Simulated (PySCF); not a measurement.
Gas-phase reaction: 2 (CH₃)₃Si + CH₂ → 2 vinylsilane + C₃H₈

Method: PySCF energies (xtb for GFN2) plus ideal-gas RRHO corrections (1 bar). † marks an energy on the PBE0/def2-TZVP geometry and frequencies; other levels use their own. MP2 freezes the core. 6-31G* has spherical d functions here. Open shells (unrestricted): (CH₃)₃Si (multiplicity 2), CH₂ (multiplicity 3); the rest are closed-shell singlets. GFN2 has no spin-polarisation term. B3LYP is the form with VWN-RPA correlation. (CH₃)₃Si: computed as isolated molecules; such fragments, hydroxides, amides, oligomers or adducts are transient or little studied in the gas. MP2 isn't extrapolated to the basis-set limit; its ΔH°(298 K) is -361.4 kJ in def2-SVP and -345.2 kJ in def2-TZVPP. The harmonic model lacks anharmonicity and excited electronic states, which grow with temperature; levels with a mode under 35 cm⁻¹ are left out. Internal rotation in (CH₃)₃Si, vinylsilane, C₃H₈ is treated as a harmonic vibration of one conformer, which makes the entropy rough.

| level | ΔE electronic, kJ | ΔH°(298 K), kJ | ΔS°(298 K), J/K | ΔG°(1600 K), kJ |
|---|---|---|---|---|
| B3LYP/def2-TZVP† | -360 | -367 | -29 | -296 |
| BLYP/def2-TZVP† | -373 | -380 | -29 | -309 |
| GFN2-xTB | -749 | -770 | -32 | -711 |
| HF/6-31G* | -212 | -217 | -30 | -142 |
| M06-2X/def2-TZVP† | -322 | -329 | -29 | -257 |
| MP2/def2-TZVPP† | -338 | -345 | -29 | -274 |
| PBE/def2-SVP | -350 | -357 | -31 | -283 |
| PBE/def2-TZVP† | -327 | -334 | -29 | -262 |
| PBE0/def2-QZVP† | -302 | -309 | -29 | -237 |
| PBE0/def2-TZVP | -306 | -313 | -29 | -242 |
| r2SCAN/def2-TZVP† | -281 | -288 | -29 | -217 |
ΔH° is lowest at GFN2-xTB and highest at HF/6-31G*. No reference value is set beside these.
